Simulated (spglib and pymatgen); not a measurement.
Simulated powder pattern, Co Kα, λ = 1.79026 Å (kinematic, ideal powder, no thermal factors, no anomalous dispersion; the 14 strongest lines at most, above 1 %, up to 2θ = 90°):

| 2θ (°) | I/Imax (%) |
|---|---|
| 23.45 | 12 |
| 27.06 | 7.3 |
| 41.22 | 25 |
| 47.49 | 57 |
| 47.97 | 9.8 |
| 49.85 | 100 |
| 50.01 | 94 |
| 55.23 | 20 |
| 55.79 | 24 |
| 60.81 | 9.8 |
| 64.67 | 6.9 |
| 79.63 | 20 |
| 81.42 | 22 |
| 89.50 | 27 |

Question: Pick the candidate that matches the pattern.
(A) TiC, Fm-3m (No. 225), a = b = c = 4.3314 Å, α = β = γ = 90.00°
(B) TiMn2, P6₃/mmc (No. 194), a = b = 5.0858 Å, c = 7.7251 Å, α = β = 90.00°, γ = 120.00°
(C) TiAl3, I4/mmm (No. 139), a = b = 3.8222 Å, c = 8.5613 Å, α = β = γ = 90.00°
(D) TiS2, C2/m (No. 12), a = 5.9357 Å, b = 3.4270 Å, c = 11.2459 Å, α = γ = 90.00°, β = 95.54°

Answer: B, TiMn2, P6₃/mmc (No. 194), a = b = 5.0858 Å, c = 7.7251 Å, α = β = 90.00°, γ = 120.00°

Other candidates: TiC, DFT-relaxed, Materials Project mp-631; TiAl3, DFT-relaxed, Materials Project mp-542915; TiS2, DFT-relaxed, Materials Project mp-1062030.

Coordinates from mp-1949 of the Materials Project (computed, not measured). (spglib and pymatgen; tolerance 0.01 Å.)
